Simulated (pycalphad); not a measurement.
All values are pycalphad results on the COST 507 light-alloy database (1999) (1 atm), not direct measurements. These are 1990s assessments: newer ones move some temperatures and phases. Kinetics are ignored, which matters at the lower temperatures.

Molar enthalpy of Al-10.28Li-1.7Cu (at.%) in equilibrium (SER reference):

```tsv
T (°C)	H (kJ/mol)	phases
827	30.51	LIQUID
777	28.95	LIQUID
727	27.39	LIQUID
677	25.82	LIQUID
652	25.04	LIQUID
627	19.35	LIQUID + FCC_A1
577	14.22	FCC_A1 + LIQUID
527	10.31	FCC_A1 + ALCULI_T2
502	9.32	FCC_A1 + ALCULI_T2
477	8.39	FCC_A1 + ALCULI_T2
427	6.68	FCC_A1 + ALCULI_T2
377	5.14	FCC_A1 + ALCULI_T2
327	3.53	FCC_A1 + ALCULI_T2 + ALLI
277	1.89	FCC_A1 + ALCULI_T2 + ALLI
227	0.33	FCC_A1 + ALCULI_T2 + ALLI
177	-1.16	FCC_A1 + ALCULI_T2 + ALLI
127	-2.58	FCC_A1 + ALCULI_T2 + ALLI
```

Cooling from 652 °C to 527 °C, across the freezing range, releases 14.7 kJ/mol, or 577 J/g. The slope is 31 J/(mol K) in the liquid and 40 J/(mol K) just below the solidus, where it includes any heat of precipitation. Liquidus 642 °C, solidus 546 °C. Changes were sought between steps of 25 K, so a narrower field can be missed.

Database names, with the compositions (at.%) that they take in these runs: ALCULI_T2: Al 57 Li 32 Cu 11; ALLI: Al 53 Li 47. FCC_A1 is fcc.
